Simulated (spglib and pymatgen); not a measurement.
```cif
data_Ho16Mg8S32
_chemical_formula_sum 'Ho16 Mg8 S32'
_space_group_name_H-M_alt 'Fd-3m :1'
_space_group_IT_number 227
_space_group_name_Hall 'F 4d 2 3 -1d'
_cell_length_a 11.08636
_cell_length_b 11.08636
_cell_length_c 11.08636
_cell_angle_alpha 90.000
_cell_angle_beta 90.000
_cell_angle_gamma 90.000
loop_
_atom_site_label
_atom_site_type_symbol
_atom_site_symmetry_multiplicity
_atom_site_Wyckoff_symbol
_atom_site_fract_x
_atom_site_fract_y
_atom_site_fract_z
_atom_site_occupancy
Ho1 Ho 16 d 0.62500 0.62500 0.62500 1
Mg1 Mg 8 a 0.00000 0.00000 0.00000 1
S1 S 32 e 0.37990 0.37990 0.37990 1
```

Task: Describe the stacking of atomic layers parallel to (001) and the surface mesh of an ideal cut.

Result: Surface mesh 7.839 Å × 7.839 Å, angle 90.0°, area 61.45 Å². The stacking repeats (up to a lateral shift) every 5.543 Å. Layers (atoms within 0.1 Å grouped), per mesh:

```tsv
layer	height (Å)	atoms	gap to next (Å)
1	0.00	Mg	1.39
2	1.39	S4 Ho2	1.39
3	2.77	Mg	1.39
4	4.16	S4 Ho2	1.39
```

Coordinates from mp-1232270 of the Materials Project (computed, not measured). (spglib and pymatgen; tolerance 0.01 Å.)
